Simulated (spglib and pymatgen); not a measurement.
Simulated powder pattern, Cu Kα, λ = 1.54184 Å (kinematic, ideal powder, no thermal factors, no anomalous dispersion; the 14 strongest lines at most, above 1 %, up to 2θ = 90°):

| 2θ (°) | I/Imax (%) |
|---|---|
| 23.38 | 56 |
| 25.20 | 54 |
| 26.61 | 100 |
| 30.08 | 61 |
| 34.64 | 28 |
| 38.52 | 15 |
| 45.27 | 36 |
| 45.89 | 24 |
| 46.59 | 18 |
| 47.55 | 27 |
| 47.76 | 14 |
| 49.63 | 28 |
| 53.06 | 20 |
| 62.78 | 14 |

Problem. Pick the candidate that matches the pattern.
A. BiF3, Pnma (No. 62), a = 6.5476 Å, b = 7.0683 Å, c = 4.6748 Å, α = β = γ = 90.00°
B. NaF, Fm-3m (No. 225), a = b = c = 4.5718 Å, α = β = γ = 90.00°
C. KF, Fm-3m (No. 225), a = b = c = 5.3088 Å, α = β = γ = 90.00°
D. PbF2, Fm-3m (No. 225), a = b = c = 5.9159 Å, α = β = γ = 90.00°

Solution. A, BiF3, Pnma (No. 62), a = 6.5476 Å, b = 7.0683 Å, c = 4.6748 Å, α = β = γ = 90.00°

Other candidates: PbF2, DFT-relaxed, Materials Project mp-315; NaF, DFT-relaxed, Materials Project mp-682; KF, DFT-relaxed, Materials Project mp-463.

Coordinates from mp-23237 of the Materials Project (computed, not measured). Analysis: spglib and pymatgen, 0.01 Å.
